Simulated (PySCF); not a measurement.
Gas-phase reaction: SnI₄ + SnBr₂ ⇌ Br₂ + 2 SnI₂

Method: PySCF energies (xtb for GFN2) plus ideal-gas RRHO corrections (1 bar). † marks an energy on the PBE0/def2-TZVP geometry and frequencies; other levels use their own. All species are closed-shell singlets. I, Sn: scalar-relativistic def2 core potential, no spin-orbit coupling. Br: all electrons, no relativistic terms.

```json
[
 {"level": "GFN2-xTB", "ΔH°(298 K), kJ": "___"},
 {"level": "M06-2X/def2-TZVP†", "ΔH°(298 K), kJ": "___"},
 {"level": "PBE0/def2-TZVP", "ΔH°(298 K), kJ": "242"},
 {"level": "r2SCAN/def2-TZVP†", "ΔH°(298 K), kJ": "254"},
 {"level": "LDA/def2-TZVP†", "ΔH°(298 K), kJ": "___"},
 {"level": "ωB97M-V/def2-TZVP†", "ΔH°(298 K), kJ": "261"}
]
```

Problem. Some entries are withheld; supply them.

Solution. 
- GFN2-xTB, ΔH°(298 K), kJ: 46
- M06-2X/def2-TZVP†, ΔH°(298 K), kJ: 268
- LDA/def2-TZVP†, ΔH°(298 K), kJ: 250
